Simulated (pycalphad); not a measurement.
# Effect of Zn content in Al-Sn-Zn

All values are pycalphad results on the COST 507 light-alloy database (1999) (1 atm), not direct measurements. The data set is of 1999 and partly superseded. Phase fractions are per mole of atoms.

Question: One of these alloys has its liquidus at 850 K, its solidus at 471 K, and holds fcc 0.76, bct (Sn) 0.15, hcp (Zn) 0.08 at 370 K. Which?
A. Al-15.31Sn-9.62Zn (at.%)
B. Al-15.31Sn-6.41Zn (at.%)
C. Al-15.31Sn-12.83Zn (at.%)

Answer: A, Al-15.31Sn-9.62Zn (at.%). The others: Al-15.31Sn-6.41Zn (at.%), liquidus 858, solidus 471; Al-15.31Sn-12.83Zn (at.%), liquidus 842, solidus 471
